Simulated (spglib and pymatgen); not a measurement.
# CaPrMn₂O₆: one structure

```yaml
crystal:
  lattice:
    - [7.72145, 0.00000, 0.00000]
    - [0.00000, 5.50014, 0.00000]
    - [0.00000, 0.00000, 5.45383]
  atoms:
    - { symbol: Ca, position: [0.00000, 0.20890, 0.49011] }
    - { symbol: Ca, position: [0.50000, 0.79110, 0.99011] }
    - { symbol: Pr, position: [0.00000, 0.71358, 0.00896] }
    - { symbol: Pr, position: [0.50000, 0.28642, 0.50896] }
    - { symbol: Mn, position: [0.24960, 0.24874, 0.00032] }
    - { symbol: Mn, position: [0.25040, 0.75126, 0.50032] }
    - { symbol: Mn, position: [0.75040, 0.24874, 0.00032] }
    - { symbol: Mn, position: [0.74960, 0.75126, 0.50032] }
    - { symbol: O, position: [0.50000, 0.23315, 0.07227] }
    - { symbol: O, position: [0.00000, 0.76685, 0.57227] }
    - { symbol: O, position: [0.21095, 0.96861, 0.21897] }
    - { symbol: O, position: [0.28905, 0.03139, 0.71897] }
    - { symbol: O, position: [0.78905, 0.96861, 0.21897] }
    - { symbol: O, position: [0.71095, 0.03139, 0.71897] }
    - { symbol: O, position: [0.79171, 0.46621, 0.28409] }
    - { symbol: O, position: [0.70829, 0.53379, 0.78409] }
    - { symbol: O, position: [0.20829, 0.46621, 0.28409] }
    - { symbol: O, position: [0.29171, 0.53379, 0.78409] }
    - { symbol: O, position: [0.50000, 0.73559, 0.42190] }
    - { symbol: O, position: [0.00000, 0.26441, 0.92190] }
```

Q: Give the reciprocal lattice vectors (with 2π) and the volume of the Brillouin zone.

A: rows in 1/Å:
```
0.8137  0.0000  0.0000
0.0000  1.1424  0.0000
0.0000  0.0000  1.1521
```

Zone volume 1.071 Å⁻³.

Q: How many irreducible k-points remain of a Γ-centred 6×6×6 mesh, with time reversal?

A: 64 of 216.

Coordinates from mp-40630 of the Materials Project (computed, not measured). (spglib and pymatgen; tolerance 0.01 Å.)
